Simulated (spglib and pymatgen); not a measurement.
A powder of Fe2NiO4 is cubic.

Simulated powder pattern, Mo Kα, λ = 0.71073 Å (kinematic, ideal powder, no thermal factors, no anomalous dispersion; the 18 strongest lines at most, above 1 %, up to 2θ = 45°):

```csv
2θ (°),I/Imax (%)
8.32,6.2
13.61,31
15.98,100
16.69,7.9
19.30,18
23.69,13
25.15,41
27.43,52
30.74,5.2
31.90,12
32.28,5.1
33.76,2.9
36.55,6.2
37.55,18
39.18,6.6
41.66,2.8
42.56,9.9
44.03,2.8
```

Task: Index the lines and give the lattice centring and cell parameters.

Result: With 1/d² = (h² + k² + l²)/a², the values of sin²θ stand in the ratios 3 : 8 : 11 : 12 : 16 : 24 : 27 : 32 : 40 : 43 : 44 : 48 : 56 : 59 : 64 : 72 : 75 : 80. Centring F, a = b = c = 8.4800 Å, α = β = γ = 90.00°. Lines: 8.32° (111), 13.61° (220), 15.98° (311), 16.69° (222), 19.30° (400), 23.69° (422), 25.15° (511)+(333), 27.43° (440), 30.74° (620), 31.90° (533), 32.28° (622), 33.76° (444), 36.55° (642), 37.55° (731)+(553), 39.18° (800), 41.66° (822)+(660), 42.56° (751)+(555), 44.03° (840). The structure behind the pattern has space group Fd-3m, origin choice 1 (No. 227); the lines alone need not fix it.

The structure is the DFT-relaxed one (GGA, GGA+U or r2SCAN) of Materials Project entry mp-22684. By spglib and pymatgen, symprec 0.01 Å.
